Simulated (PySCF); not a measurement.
Gas-phase reaction: MoOF₄ + NO₂ = MoO₃ + N + 4 F

Method: PySCF energies (xtb for GFN2) plus ideal-gas RRHO corrections (1 bar). † marks an energy on the PBE0/def2-TZVP geometry and frequencies; other levels use their own. Open shells (unrestricted): NO₂ (multiplicity 2), N (multiplicity 4), F (multiplicity 2); the rest are closed-shell singlets. GFN2 has no spin-polarisation term. Spin-orbit splitting is ignored; it lowers the true energy and changes the entropy of F. Mo: scalar-relativistic def2 core potential, no spin-orbit coupling. Strong static correlation: MoO₃.

PBE0/def2-SVP† gives ΔH°(298 K) = 1813 kJ.

Question: What do GFN2-xTB, PBE/def2-TZVP†, BLYP/def2-TZVP† give?

Answer: GFN2-xTB: 2365 kJ; PBE/def2-TZVP†: 1923 kJ; BLYP/def2-TZVP†: 1844 kJ. For scale, ΔH°(298 K) is 1813 kJ at this level, 1765 kJ at ωB97M-V/def2-TZVP†, and runs from 966 to 2365 kJ over the 18 levels computed.
